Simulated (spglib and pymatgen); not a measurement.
## Ho(GeRh)2 structure problem

This cell was written in a non-standard basis with a shifted origin.

```
Ho(GeRh)2
1.0
    2.05057    -2.05057     5.12965
    0.00000    -4.10113     0.00000
    6.15170    -2.05057    -5.12965
Ge Ho Rh
4 2 4
Direct
  0.26107   0.83953   0.47771
  0.12494   0.21824   0.85642
  0.76107   0.33953   0.97771
  0.62494   0.71824   0.35642
  0.19300   0.52889   0.16706
  0.69300   0.02889   0.66706
  0.31800   0.65389   0.79206
  0.06800   0.40389   0.54206
  0.56800   0.90389   0.04206
  0.81800   0.15389   0.29206
```

Problem. Determine the space group and list the independent atoms.

Solution. Tetragonal, point group 4/mmm, Pearson symbol tI10; the primitive cell holds 5 atoms. Sites, in one of the equivalent choices of origin:

Space group I4/mmm (No. 139); a = b = 4.1011 Å, c = 10.2593 Å, α = β = γ = 90.00°

| atom | site | symmetry | x | y | z |
|---|---|---|---|---|---|
| Ho | 2a | 4/mmm | 0.0000 | 0.0000 | 0.0000 |
| Ge | 4e | 4mm | 0.0000 | 0.0000 | 0.3787 |
| Rh | 4d | -4m2 | 0.0000 | 0.5000 | 0.2500 |

Structure: Materials Project mp-569650, relaxed with DFT. By spglib and pymatgen, symprec 0.01 Å.
